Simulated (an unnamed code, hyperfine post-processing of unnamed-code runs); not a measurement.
# Reading the 23Na spectrum of Na3VPCO7

Calculated values: DFT, PBEsol+U, plane-wave PAW, default files (PAW set soft_2), collinear spin, scalar-relativistic (unnamed code), contact and point-dipole shifts scaled to 298 K with Θ = 0 K (a pure Curie law); spin-only moments, above the ordering temperature.

```
V P Na O C
1.0
     5.29330    0.00000    0.00000
     0.00000    6.83034    0.00000
    -0.31555    0.00000    8.97424
V P Na O C
2 2 6 14 2
Direct
  0.77959 0.75000 0.65666
  0.22041 0.25000 0.34334
  0.71889 0.25000 0.58586
  0.28111 0.75000 0.41414
  0.77551 0.25000 0.91578
  0.25960 0.48908 0.72337
  0.25960 0.01092 0.72337
  0.74040 0.98908 0.27663
  0.74040 0.51092 0.27663
  0.22449 0.75000 0.08422
  0.93345 0.75000 0.88405
  0.31986 0.25000 0.91945
  0.51773 0.75000 0.84478
  0.79417 0.06780 0.68214
  0.79417 0.43220 0.68214
  0.14756 0.75000 0.56470
  0.42691 0.25000 0.55528
  0.57309 0.75000 0.44472
  0.85244 0.25000 0.43530
  0.20583 0.56780 0.31786
  0.20583 0.93220 0.31786
  0.48227 0.25000 0.15522
  0.68014 0.75000 0.08055
  0.06655 0.25000 0.11595
  0.71001 0.75000 0.93954
  0.28999 0.25000 0.06046
```

23Na MAS at 7.05 T (79.4 MHz), 60 kHz, 298 K; contact and dipolar shift alone, no orbital or quadrupolar part; lines under 1.5 % of the strongest are left out. NMR lines, with heights relative to the strongest:

| position (ppm) | intensity |
| --- | --- |
| -367.5 | 2.1 |
| 387.7 | 100 |
| 496.2 | 51 |
| 1142.9 | 1.9 |

Q: Find the isotropic shifts among the lines and assign them to the Na sites.

Sidebands are spaced by 755 ppm (the spinning rate over the resonance of 79.4 MHz). An isotropic line need not be the tallest: it is the area-weighted centre of its own family of sidebands, and the one that stays put when the rate is changed. Isotropic shifts: 496 ppm for atom 5 and the 1 atom equivalent to it (4 V through links of 126° (2), 161° (1) and 177° (1)), reduced anisotropy -294 ppm; 388 ppm for atom 6 and the 3 atoms equivalent to it (3 V through links of 75 to 84° (3), 89 to 91° (2) and 111° (1)), reduced anisotropy 388 ppm. The families' total areas stand as 1:2, which settles the match.

Measured cost of this study's runs, whether or not they are used above (unnamed code, Na3VPCO7, 26 atoms), all on 4 threads of Arm Neoverse N1, shared host:

| run | level | k-mesh | cutoff | runs | wall time |
| --- | --- | --- | --- | --- | --- |
| relaxation of atoms and fields at the nuclei | PBEsol+U, spin-polarised | 4×3×2 | 420 eV | 1 | 2.4 min |
| SCF and fields at the nuclei | PBEsol+U, spin-polarised | 4×3×3 | 420 eV | 3 | 62 to 94 s each |
| SCF and fields at the nuclei | r2SCAN, spin-polarised | 4×3×3 | 500 eV | 1 | 2.1 min |
| SCF and fields at the nuclei (altered settings) | PBEsol+U, spin-polarised | 4×3×3 | 420 eV | 1 | 1.7 min |

[Logs are printed without paths, hosts, clocks, repeated set-up lines and the standing remarks that a program may print on its own settings, such as how far it seeks lower states.]

[Hosts, paths, dates, database ids (printed as entryN), source tags and the programs' standing remarks are cut or masked in the printed files.]
